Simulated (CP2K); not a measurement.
Two runs for the S L₂,₃ edge of 3-isocyanothiophene. Run A: CP2K XAS_TDP, all-electron GAPW, PBEh(45%), aug-cc-pVDZ, TDA, ZORA, spin–orbit coupling. Run B differs in one setting.

First lines with a strength over 0.0003. A:

| atom | energy (eV) | states | strength, one atom |
| --- | --- | --- | --- |
| S6 (bonded to 2 C) | 164.32 | 1 | 0.0003 |
|  | 164.63 | 1 | 0.0022 |
|  | 164.94 | 1 | 0.0019 |
|  | 165.70 | 2 | 0.0017 |
|  | 166.05 | 1 | 0.0045 |

B:

| atom | energy (eV) | states | strength, one atom |
| --- | --- | --- | --- |
| S6 (bonded to 2 C) | 167.28 | 1 | 0.0003 |
|  | 167.61 | 1 | 0.0021 |
|  | 167.90 | 1 | 0.0020 |
|  | 168.67 | 2 | 0.0017 |
|  | 169.01 | 1 | 0.0042 |

Q: Which was it: the functional, the basis, GW2X switched on?

GW2X switched on. GW2X shifts the lines nearly together; each 2p level gets its own shift. The lowest line over the strength cut lies at 167.28 eV, against 164.32 eV (PBEh(45%), aug-cc-pVDZ).

Wall times in the study that this comes from, which may hold more runs than are used here (CP2K, core-level spectrum, PBEh(45%), all-electron, C5H3NS, 10 atoms, basis aug-cc-pVDZ): 2 runs, 34 s to 1.7 min each, on 2 threads of Arm Neoverse V1, shared host.

[Hosts, paths, dates, database ids (printed as entryN), source tags and the programs' standing remarks are cut or masked in the printed files.]
